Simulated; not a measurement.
# How many bands does the GW gap of TeMoO (2H monolayer (Janus)) need?, part 2 of 2

Wanted: a G0W0 gap for TeMoO (2H monolayer (Janus)) that is converged in bands and cutoff, or an estimate of the limit.

G0W0 on PBEsol, plane waves, PAW; PAW set soft_1. Known limits of the many-body steps: not at the basis limit; coarse mesh for a sheet; no spin-orbit coupling.

So far. Step 5 (894 empty bands, screening to 135 eV): Against the run with 6×6×1 mesh, 486 empty bands, screening to 90 eV, PAW set soft_1 files, the gap moves by +0.03 eV.

## (6) Changing the k mesh: 3×3×1 mesh, 226 empty bands, screening to 54 eV, PAW set soft_1 files

A second mesh at equal bands and cutoff isolates the sampling error. Bands and cutoff differ from the step before, so it is read against an earlier run that matches them.

input.yaml reads:

```yaml
crystal:
  lattice:
    - [3.150544193, 0.0, 0.0]
    - [-1.5752720965, 2.7284513069, 0.0]
    - [0.0, 0.0, 29.2]
  atoms:
    - { symbol: Mo, position: [0.3333333333, 0.6666666667, 0.515828561] }
    - { symbol: O, position: [0.6666666667, 0.3333333333, 0.551341808] }
    - { symbol: Te, position: [0.6666666667, 0.3333333333, 0.448658192] }
  periodic: [true, true, false]
kpoints:
  mp_grid: { grid: [3, 3, 1] }
hamiltonian:
  xc: pbesol
  pseudopotentials: { kind: paw, paw: { folder: soft_1 }, xc_functional: pbe }
scf:
  occupations: { method: fixed }
gw:
  n_empty_bands: 226
  ecut_chi: 54.0
  qp_bands: [v2, c2]
  qp_kpoints: band_edges
  screening: { model: contour_deformation }
```

Launch:

```
$ dft run input.yaml --threads 8 --pin off --max-ram 17510MiB --backend cpu --events-out ev --progress --plain --runs-dir out
```

Numbers of over 12 decimals in the logs are rounded to 6 here.

The log of the run:

```text
[...]
Crystal: 3 atoms, lattice volume = 251.006 Å³
Basis set: ecut = 420 eV, 4837 PW (Γ)
Bands: 22, of which v1, the nominal top of the filled ones, is band 18 counted from 1 (17 counted from 0)
Symmetry: 6 space group operations
[...]
k-points: 3 of 9 (time reversal used)
[...]
1    19     -4.2021   -14.4277    -3.7218   -18.9009  0.6844    -3.4433    -3.4508  root
     1    20     -3.0698   -15.5874    -4.1192   -20.5947  0.6871    -2.1471    -2.1816  root
     2    17     -7.5590   -21.0377     3.0365   -18.1326  0.6836    -7.4282    -7.4275  root
     2    18     -6.0931   -18.9357     1.1414   -18.0975  0.6908    -5.7951    -5.7900  root
     2    19     -4.3736   -15.0871    -4.1679   -20.1078  0.6554    -3.5293    -3.5208  root
     2    20     -3.4039   -15.0797    -3.7446   -19.6238  0.6966    -2.5726    -2.6045  root
[key lines of the parts left out:]
SCF converged after 12 iterations
Free energy (F): -12359.834204 eV
Fermi energy:    -4.639795 eV
```

It took 13 s on 8 threads of Arm Neoverse V1, shared host; peak memory 1.3 GiB; 78 s of CPU time.

This step gave:

```
bands summed                                 : 244
plane waves in the screening matrix          : 197
G0W0 gap on the mesh                         : 0.8748 eV
k of the valence top                         : 0, 0, 0
k of the conduction bottom                   : 0.3333, 0.3333, 0
starting gap on the mesh                     : 0.2662 eV
least direct G0W0 gap on the computed points : 2.228 eV
```

Against the run with 6×6×1 mesh, 226 empty bands, screening to 54 eV, PAW set soft_1 files, the gap moves by +0.020 eV.

## (7) Changing the k mesh: 9×9×1 mesh, 226 empty bands, screening to 54 eV, PAW set soft_1 files

input.yaml: that of step 6 with these lines changed.

```diff
@@ -11,3 +11,3 @@
 kpoints:
-  mp_grid: { grid: [3, 3, 1] }
+  mp_grid: { grid: [9, 9, 1] }
 hamiltonian:
```

The log of the run:

```text
[...]
Crystal: 3 atoms, lattice volume = 251.006 Å³
Basis set: ecut = 420 eV, 4837 PW (Γ)
Bands: 22, of which v1, the nominal top of the filled ones, is band 18 counted from 1 (17 counted from 0)
Symmetry: 6 space group operations
[...]
k-points: 12 of 81 (time reversal used)
[...]
1    20     -2.6937   -16.7313    -4.0374   -21.6698  0.6819    -1.7250    -1.7926  root
[...]
11    17     -7.5339   -21.0537     2.9414   -18.1640  0.6848    -7.4824    -7.4822  root
    11    18     -6.1670   -18.7526     0.8884   -18.1633  0.6888    -5.8710    -5.8678  root
    11    19     -4.4209   -15.4603    -3.8401   -20.1501  0.6795    -3.5253    -3.5711  root
    11    20     -3.4246   -15.1328    -3.6420   -19.6150  0.6931    -2.5469    -2.5845  root
[key lines of the parts left out:]
SCF converged after 13 iterations
Free energy (F): -12359.724900 eV
Fermi energy:    -4.669880 eV
```

Elapsed: 2.3 min, on 8 threads; peak memory 2.8 GiB.

This step gave:

```yaml
bands_summed: 244
plane_waves_in_the_screening_matrix: 197
g0w0_gap_on_the_mesh: 0.8385 eV
k_of_the_valence_top: 0, 0, 0
k_of_the_conduction_bottom: 0.3333, 0.3333, 0
starting_gap_on_the_mesh: 0.2490 eV
least_direct_g0w0_gap_on_the_computed_points: 1.793 eV
```

Against the run with 3×3×1 mesh, 226 empty bands, screening to 54 eV, PAW set soft_1 files, the gap moves by −0.04 eV.

## (8) Convergence and cost

Times are wall times on 8 threads of Arm Neoverse V1, shared host, good to a factor of about two.

| mesh | files | frequency | bands summed | cutoff (eV) | start (eV) | G0W0 (eV) | time | host memory (GiB) |
| --- | --- | --- | --- | --- | --- | --- | --- | --- |
| 6×6×1 | PAW set soft_1 | contour deformation | 97 | 27 | 0.251 | 1.062 | 11 s | 1.1 |
| 6×6×1 | PAW set soft_1 | contour deformation | 244 | 54 | 0.251 | 0.855 | 42 s | 2.7 |
| 6×6×1 | PAW set soft_1 | contour deformation | 504 | 90 | 0.251 | 0.833 | 3.4 min | 6.7 |
| 6×6×1 | PAW set soft_1 | contour deformation | 912 | 135 | 0.251 | 0.860 | 16 min | 15 |
| 3×3×1 | PAW set soft_1 | contour deformation | 244 | 54 | 0.266 | 0.875 | 13 s | 1.3 |
| 9×9×1 | PAW set soft_1 | contour deformation | 244 | 54 | 0.249 | 0.839 | 2.3 min | 2.8 |

How the two edges are built up, in eV (the quasiparticle level is the starting level plus Σx plus Σc less Vxc):

| run | edge | start | Σx | Σc | Vxc | Z | QP |
| --- | --- | --- | --- | --- | --- | --- | --- |
| 97 bands | valence top | -4.67 | -20.67 | 1.51 | -19.61 | 0.70 | -4.22 |
| 97 bands | conduction bottom | -4.30 | -14.04 | -3.52 | -18.71 | 0.71 | -3.16 |
| 244 bands | valence top | -4.67 | -20.67 | 1.32 | -19.61 | 0.68 | -4.41 |
| 244 bands | conduction bottom | -4.42 | -15.45 | -3.84 | -20.15 | 0.68 | -3.56 |
| 504 bands | valence top | -4.67 | -20.67 | 1.12 | -19.61 | 0.68 | -4.61 |
| 504 bands | conduction bottom | -4.42 | -15.45 | -4.05 | -20.15 | 0.67 | -3.77 |
| 912 bands | valence top | -4.67 | -20.67 | 0.97 | -19.61 | 0.67 | -4.76 |
| 912 bands | conduction bottom | -4.42 | -15.45 | -4.18 | -20.15 | 0.67 | -3.90 |

 Where G0W0 reorders the edges (97 bands), the two states listed lie further apart at the start than the starting gap.

## (9) Outcome

```json
{
 "97 bands, 27 eV": "1.062 eV",
 "244 bands, 54 eV": "0.855 eV",
 "504 bands, 90 eV": "0.833 eV",
 "912 bands, 135 eV": "0.860 eV",
 "mesh and start": "6×6×1, PBEsol"
}
```

**Reading.** From 97 to 912 bands the gap moves by −0.20 eV while the time grows 82-fold. The gap turns back along the series, so no limit is drawn from it. On the 3×3×1 mesh in place of 6×6×1 the gap differs by +0.02 eV, of which +0.02 eV is already in the start. On the 9×9×1 mesh in place of 6×6×1 the gap differs by −0.02 eV, of which −0.001 eV is already in the start. The mesh in the plane is coarse for a sheet; gap and any exciton binding can still move on denser ones. The many-body steps are scalar-relativistic: spin-orbit coupling is not in them.

[Paths, hosts, dates, memory and timing lines, banners, echoed tables and standing remarks are left out of the program output.]

[Logs are printed without paths, hosts, clocks, repeated set-up lines and the standing remarks that a program may print on its own settings, such as how far it seeks lower states.]

[Runs of the session that timed out or met a known fault of the program may be left out.]

[Cells called generated may have been cut or substituted from an entry of the Crystallography Open Database or the Materials Project.]

[Hosts, paths, dates, database ids (printed as entryN), source tags and the programs' standing remarks are cut or masked in the printed files.]
